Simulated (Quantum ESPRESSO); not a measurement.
Output of a Quantum ESPRESSO run (abridged):

```
     G-vector sticks info
     --------------------
     sticks:   dense  smooth     PW     G-vecs:    dense   smooth      PW
     Sum        1649    1317    373                50739    36267    5485

     bravais-lattice index     =            0
     lattice parameter (alat)  =      10.2049  a.u.
     unit-cell volume          =    1062.7306 (a.u.)^3
     number of atoms/cell      =            5
     number of atomic types    =            3
     number of electrons       =        42.00
     number of Kohn-Sham states=           25
     kinetic-energy cutoff     =      40.0000  Ry
     charge density cutoff     =     200.0000  Ry
     scf convergence threshold =      1.0E-11
     mixing beta               =       0.3000
     number of iterations used =            8  plain     mixing
     Exchange-correlation= SLA  PW   PSX  PSC
                           (   1   4  10   8   0   0   0)

     crystal axes: (cart. coord. in units of alat)
               a(1) = (   0.706098   0.407666   0.578995 )
               a(2) = (  -0.706098   0.407666   0.578995 )
               a(3) = (   0.000000  -0.815331   0.578995 )

     reciprocal axes: (cart. coord. in units 2 pi/alat)
               b(1) = (  0.708117  0.408832  0.575710 )
               b(2) = ( -0.708117  0.408832  0.575710 )
               b(3) = (  0.000000 -0.817664  0.575710 )

     ./cs_pbesol_v1.uspp.F.UPF
     Pseudo is Ultrasoft + core correction, Zval =  9.0
     Using radial grid of  905 points,  6 beta functions with:
     Q(r) pseudized with  6 coefficients,  rinner =    1.500   1.500   1.500
                                                       1.500   1.500

     ./hg_pbesol_v1.uspp.F.UPF
     Pseudo is Ultrasoft + core correction, Zval = 12.0
     Using radial grid of  985 points,  6 beta functions with:
     Q(r) pseudized with  8 coefficients,  rinner =    2.000   2.000   2.000
   [... lines left out ...]
         5        Cl     tau(   5) = (   0.3559325  -0.1971471   0.6098569  )

   Crystallographic axes

     site n.     atom                  positions (cryst. coord.)
         1        Cs     tau(   1) = (  0.0073730  0.0103000  0.0166190  )
         2        Hg     tau(   2) = (  0.5161610  0.5199640  0.5153380  )
         3        Cl     tau(   3) = (  0.5173590  0.5124350  0.0147360  )
         4        Cl     tau(   4) = (  0.0145530  0.5168320  0.5189970  )
         5        Cl     tau(   5) = (  0.5225430  0.0184590  0.5123010  )

     number of k points=    63  Fermi-Dirac smearing, width (Ry)=  0.0073
                       cart. coord. in units 2pi/alat
        k(    1) = (   0.0000000   0.0000000   0.0000000), wk =   0.0160000
        k(    2) = (   0.0000000  -0.1635327   0.1151421), wk =   0.0320000
        k(    3) = (   0.0000000  -0.3270654   0.2302842), wk =   0.0320000
   [... 60 lines left out ...]

     Dense  grid:    50739 G-vectors     FFT dimensions: (  45,  45,  45)

     Smooth grid:    36267 G-vectors     FFT dimensions: (  45,  45,  45)

     Initial potential from superposition of free atoms

     starting charge      41.9622, renormalised to      42.0000

     negative rho (up, down):  4.572E-02 0.000E+00
     Self-consistent Calculation

     iteration #  1     ecut=    40.00 Ry     beta= 0.30
     Davidson diagonalization with overlap

---- Real-time Memory Report at c_bands before calling an iterative solver
           201 MiB given to the printing process from OS
           149 MiB allocation reported by mallinfo(arena+hblkhd)
------------------
     ethr =  1.00E-02,  avg # of iterations =  3.8

     Threshold (ethr) on eigenvalues was too large:
     Diagonalizing with lowered threshold

     Davidson diagonalization with overlap

---- Real-time Memory Report at c_bands before calling an iterative solver
           321 MiB given to the printing process from OS
           160 MiB allocation reported by mallinfo(arena+hblkhd)
------------------
     ethr =  5.81E-04,  avg # of iterations =  2.2

     negative rho (up, down):  4.613E-02 0.000E+00

     total energy              =    -270.44379119 Ry
     estimated scf accuracy    <       0.24445383 Ry

     iteration #  2     ecut=    40.00 Ry     beta= 0.30
     Davidson diagonalization with overlap

   [... lines left out ...]
     estimated scf accuracy    <       0.00600844 Ry

   [... 8 blocks of this kind left out ...]

     iteration # 12     ecut=    40.00 Ry     beta= 0.30
     Davidson diagonalization with overlap

---- Real-time Memory Report at c_bands before calling an iterative solver
           349 MiB given to the printing process from OS
           176 MiB allocation reported by mallinfo(arena+hblkhd)
------------------
     ethr =  3.98E-13,  avg # of iterations =  4.6

     negative rho (up, down):  4.469E-02 0.000E+00

     total energy              =    -270.45968774 Ry
     estimated scf accuracy    <          8.3E-11 Ry

     iteration # 13     ecut=    40.00 Ry     beta= 0.30
     Davidson diagonalization with overlap

---- Real-time Memory Report at c_bands before calling an iterative solver
           352 MiB given to the printing process from OS
           176 MiB allocation reported by mallinfo(arena+hblkhd)
------------------
     ethr =  1.97E-13,  avg # of iterations =  2.1

     negative rho (up, down):  4.469E-02 0.000E+00
     End of self-consistent calculation

          k = 0.0000 0.0000 0.0000 (  4553 PWs)   bands (ev):

   -16.5573 -10.8251 -10.3696 -10.3690  -3.3787  -3.3777  -3.3752  -2.2359
    -2.2354  -2.2344  -1.9760  -1.9758  -0.0100   0.0031   0.0043   1.7419
     1.7442   1.7539   1.9413   1.9508   1.9564   2.3418   8.1120   8.7601
     8.7632

     occupation numbers
     1.0000   1.0000   1.0000   1.0000   1.0000   1.0000   1.0000   1.0000
     1.0000   1.0000   1.0000   1.0000   1.0000   1.0000   1.0000   1.0000
     1.0000   1.0000   1.0000   1.0000   1.0000   0.9998   0.0000   0.0000
     0.0000

          k = 0.0000-0.1635 0.1151 (  4555 PWs)   bands (ev):

   -16.5557 -10.7845 -10.3822 -10.3675  -3.3709  -3.3685  -3.3663  -2.4178
    -2.2546  -2.2528  -2.2350  -1.9759   0.0211   0.0301   0.0829   1.5072
     1.6914   1.7407   1.7483   1.9183   1.9243   3.4848   8.5282   9.0793
     9.0918

     occupation numbers
     1.0000   1.0000   1.0000   1.0000   1.0000   1.0000   1.0000   1.0000
     1.0000   1.0000   1.0000   1.0000   1.0000   1.0000   1.0000   1.0000
     1.0000   1.0000   1.0000   1.0000   1.0000   0.0488   0.0000   0.0000
     0.0000

   [... 61 blocks of this kind left out ...]

     the Fermi energy is     3.1877 ev

!    total energy              =    -270.45968775 Ry
     estimated scf accuracy    <          3.2E-12 Ry
     smearing contrib. (-TS)   =      -0.00085836 Ry
     internal energy E=F+TS    =    -270.45882939 Ry

     The total energy is F=E-TS. E is the sum of the following terms:
     one-electron contribution =     -64.40464989 Ry
     hartree contribution      =      54.23351024 Ry
     xc contribution           =     -96.80635398 Ry
     ewald contribution        =    -163.48133576 Ry

     convergence has been achieved in  13 iterations

     negative rho (up, down):  4.469E-02 0.000E+00

     Forces acting on atoms (cartesian axes, Ry/au):

     atom    1 type  1   force =     0.00010599    0.00057762    0.00059533
     atom    2 type  2   force =    -0.00061757   -0.00048480   -0.00108354
     atom    3 type  3   force =    -0.00081295   -0.00052525    0.00029418
     atom    4 type  3   force =     0.00155662    0.00133465    0.00111730
     atom    5 type  3   force =    -0.00023209   -0.00090222   -0.00092328

     Total force =     0.003269     Total SCF correction =     0.000003

     negative rho (up, down):  4.469E-02 0.000E+00
          total   stress  (Ry/bohr**3)                   (kbar)     P=      -20.05
  -0.00013462   0.00000028   0.00000009          -19.80        0.04        0.01
   0.00000028  -0.00013435   0.00000013            0.04      -19.76        0.02
   0.00000009   0.00000013  -0.00013982            0.01        0.02      -20.57

   JOB DONE.
```

**Question.** What input produced this log?

**Answer.** Other spellings and defaults could give the same log, and not every line can be read from it. The input that was run (DFT, PBEsol, plane waves, GBRV 1.5 ultrasoft (PBESOL) pseudopotentials):

```fortran
&control
 calculation = 'scf',
 outdir = './out',
 pseudo_dir = './',
 verbosity = 'high',
 tprnfor = .true.,
 tstress = .true.,
/
&system
 ibrav = 0,
 nat = 5,
 ntyp = 3,
 ecutwfc = 40,
 ecutrho = 200,
 occupations = 'smearing',
 smearing = 'fd',
 degauss = 0.0073499,
/
&electrons
 conv_thr = 1.0e-11,
 mixing_beta = 0.3,
/
ATOMIC_SPECIES
Cs   132.9055  cs_pbesol_v1.uspp.F.UPF
Hg   200.5920  hg_pbesol_v1.uspp.F.UPF
Cl    35.4500  cl_pbesol_v1.4.uspp.F.UPF
ATOMIC_POSITIONS crystal
Cs    0.00737300    0.01030000    0.01661900
Hg    0.51616100    0.51996400    0.51533800
Cl    0.51735900    0.51243500    0.01473600
Cl    0.01455300    0.51683200    0.51899700
Cl    0.52254300    0.01845900    0.51230100
K_POINTS automatic
5 5 5  0 0 0
CELL_PARAMETERS angstrom
   3.81307500     2.20148000     3.12669300
  -3.81307500     2.20148000     3.12669300
   0.00000000    -4.40296000     3.12669300
```

The starting cell comes from a database of computed structures (which also holds hypothetical and non-ambient phases and stackings), without a prior relaxation at this level. Its atoms were displaced at random from the sites of space group no. 160. The run gives no clean gap (levels at the Fermi energy touch, overlap or are partly filled at this smearing), which alone does not show that the compound is a metal.
